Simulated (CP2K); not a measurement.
Two runs for the C K edge of 3-aminofuran. Run A: CP2K XAS_TDP, all-electron GAPW, PBEh(45%), aug-cc-pVDZ, TDA, no relativity. Run B differs in one setting.

First lines with a strength over 0.0015. A:

| atom | energy (eV) | states | strength, one atom |
| --- | --- | --- | --- |
| C2 (bonded to 2 C and N) | 283.24 | 1 | 0.0545 |
|  | 285.10 | 1 | 0.0029 |
|  | 285.33 | 1 | 0.0089 |
|  | 285.95 | 1 | 0.0021 |
|  | 286.68 | 1 | 0.0024 |
| C3 (bonded to 2 C and H) | 282.04 | 1 | 0.0422 |
|  | 284.04 | 1 | 0.0088 |
|  | 284.61 | 1 | 0.0032 |
|  | 284.82 | 1 | 0.0066 |
|  | 285.10 | 1 | 0.0025 |
| C4 (bonded to C, O and H) | 282.70 | 1 | 0.0546 |
|  | 285.56 | 1 | 0.0138 |
|  | 286.18 | 1 | 0.0029 |
|  | 286.46 | 1 | 0.0129 |
|  | 286.84 | 1 | 0.0034 |
| C6 (bonded to C, O and H) | 283.02 | 1 | 0.0438 |
|  | 285.12 | 1 | 0.0067 |
|  | 285.41 | 1 | 0.0181 |
|  | 285.90 | 1 | 0.0054 |
|  | 286.26 | 1 | 0.0029 |

B:

| atom | energy (eV) | states | strength, one atom |
| --- | --- | --- | --- |
| C2 (bonded to 2 C and N) | 289.01 | 1 | 0.0535 |
|  | 290.87 | 1 | 0.0028 |
|  | 291.11 | 1 | 0.0087 |
|  | 291.72 | 1 | 0.0020 |
|  | 292.46 | 1 | 0.0023 |
| C3 (bonded to 2 C and H) | 287.97 | 1 | 0.0413 |
|  | 289.98 | 1 | 0.0086 |
|  | 290.54 | 1 | 0.0031 |
|  | 290.75 | 1 | 0.0065 |
|  | 291.03 | 1 | 0.0025 |
| C4 (bonded to C, O and H) | 288.53 | 1 | 0.0535 |
|  | 291.38 | 1 | 0.0135 |
|  | 292.00 | 1 | 0.0029 |
|  | 292.29 | 1 | 0.0127 |
|  | 292.66 | 1 | 0.0033 |
| C6 (bonded to C, O and H) | 288.64 | 1 | 0.0430 |
|  | 290.75 | 1 | 0.0066 |
|  | 291.03 | 1 | 0.0177 |
|  | 291.53 | 1 | 0.0053 |
|  | 291.89 | 1 | 0.0029 |

**Question.** Which was it: GW2X switched on, scalar relativity switched on, the basis, the functional?

GW2X switched on. GW2X shifts an atom's lines together and keeps their spacings. Against PBEh(45%) in aug-cc-pVDZ, the leading lines move by +5.77 eV (C2, to 289.01), +5.93 eV (C3, to 287.97), +5.83 eV (C4, to 288.53) and +5.62 eV (C6, to 288.64).

Measured cost of this study's runs, whether or not they are used above (CP2K, core-level spectrum, PBEh(45%), all-electron, C4H5NO, 11 atoms, basis aug-cc-pVDZ): 2 runs, 40 to 87 s each, on 2 threads of Arm Neoverse V1, shared host.

[Hosts, paths, dates, database ids (printed as entryN), source tags and the programs' standing remarks are cut or masked in the printed files.]
